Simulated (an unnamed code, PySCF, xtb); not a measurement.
Bonds broken one at a time in the series Al Cl-H. Gas-phase values, no solvent. Strings in code marks are SMILES.

Quantity: homolytic bond dissociation enthalpy at 298 K (no spin–orbit term), in kJ/mol. Enthalpy corrections at 298 K come from GFN2-xTB frequencies (xtb).

Level 1: frozen-core MP2/cc-pVTZ // TPSSh-D3(BJ)/def2-TZVP (unnamed code)
Level 2: M06-2X/6-31G* // TPSSh-D3(BJ)/def2-TZVP (PySCF)
Level 3: PBE/6-31G* // TPSSh-D3(BJ)/def2-TZVP (PySCF)
Level 4: HF/STO-3G // TPSSh-D3(BJ)/def2-TZVP (PySCF)

| species | level 1 | level 2 | level 3 | level 4 |
|---|---|---|---|---|
| Al–Cl bond of `[AlH2][Cl]`, giving `[AlH2]` and `[Cl]` | 503.5 | 485.6 | 480.1 | 558.8 |
| Cl–Al bond of `[Cl][AlH][Cl]`, giving `[AlH][Cl]` and `[Cl]` | 497.6 | 474.4 | 470.1 | 497.9 |
| Cl–Al bond of `[Cl][Al]([Cl])[Cl]`, giving `[Cl]` and `[Cl][Al][Cl]` | 487.3 | 460.2 | 456.7 | 449.5 |
